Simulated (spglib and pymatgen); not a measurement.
# ScMnSi in P-62m

Space group P-62m (No. 189); a = b = 6.652 Å, c = 3.870 Å, α = β = 90.00°, γ = 120.00°

| atom | site | symmetry | x | y | z |
|---|---|---|---|---|---|
| Sc | 3f | m2m | 0.0000 | 0.5842 | 0.0000 |
| Mn | 3g | m2m | 0.7591 | 0.7591 | 0.5000 |
| Si | 1a | -62m | 0.0000 | 0.0000 | 0.0000 |
| Si | 2d | -6.. | 0.3333 | 0.6667 | 0.5000 |

Task: What layers does a cut along (101) meet, and what is the surface unit cell?

Result: Surface mesh 6.652 Å × 7.696 Å, angle 115.6°, area 46.16 Å². The stacking repeats (up to a lateral shift) every 3.213 Å. Layers (atoms within 0.1 Å grouped), per mesh:

```json
[
 {"layer": "1", "height (Å)": "0.00", "atoms": "Sc Si", "gap to next (Å)": "0.54"},
 {"layer": "2", "height (Å)": "0.54", "atoms": "Si", "gap to next (Å)": "0.30"},
 {"layer": "3", "height (Å)": "0.83", "atoms": "Mn", "gap to next (Å)": "0.50"},
 {"layer": "4", "height (Å)": "1.34", "atoms": "Sc", "gap to next (Å)": "0.27"},
 {"layer": "5", "height (Å)": "1.61", "atoms": "Mn", "gap to next (Å)": "0.27"},
 {"layer": "6", "height (Å)": "1.88", "atoms": "Sc", "gap to next (Å)": "0.50"},
 {"layer": "7", "height (Å)": "2.38", "atoms": "Mn", "gap to next (Å)": "0.30"},
 {"layer": "8", "height (Å)": "2.68", "atoms": "Si", "gap to next (Å)": "0.54"}
]
```

The structure is the DFT-relaxed one (GGA, GGA+U or r2SCAN) of Materials Project entry mp-9550. By spglib and pymatgen, symprec 0.01 Å.
